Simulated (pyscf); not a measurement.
Optimised with ωB97X-D3(BJ)/def2-SVP in PySCF.

Problem. HO–SiH₃ (SMILES O[SiH3]) + HO–Ti(OH)(OH)–F (SMILES [OH][Ti]([OH])([OH])[F]) -> HO–Ti(OH)(OH)–O–SiH₃ (SMILES [OH][Ti]([OH])([OH])[O][SiH3]) + HF (SMILES F)
Surface: singlet. Broken: H–O, F–Ti. Formed: O–Ti, F–H. Give ΔE‡ and ΔE from ωB97M-D3(BJ)/def2-TZVP, relative to the separated reactants.

Solution. ΔE‡ = 5.5 kcal/mol, ΔE = +7.8 kcal/mol. Zero-point energy shifts the barrier by -0.2 kcal/mol. It is a four-centre exchange, with an imaginary mode of 502i cm⁻¹. On the reactant side the descent ends in an adduct with a O–Si, O–Ti contact (not fully relaxed), 9.7 kcal/mol under the separated species and 12.5 kcal/mol under the saddle at ωB97X-D3(BJ)/def2-TZVP. On the product side the descent ends in a bound adduct, 9.3 kcal/mol under the separated species and 6.2 kcal/mol under the saddle at ωB97X-D3(BJ)/def2-TZVP. At ωB97M-D3(BJ) the saddle lies under the separated products, which points to a path from their complex (located at ωB97X-D3(BJ) alone), and parting the products costs more than the saddle. What is counted as formed (O–Ti) is already present as a longer contact in the reactant adduct; forming that adduct is a step of its own. At ωB97X-D3(BJ)/def2-TZVP the barrier from the zero used here is 2.8 kcal/mol. This is the saddle that the search found; another between the same sides may lie lower.
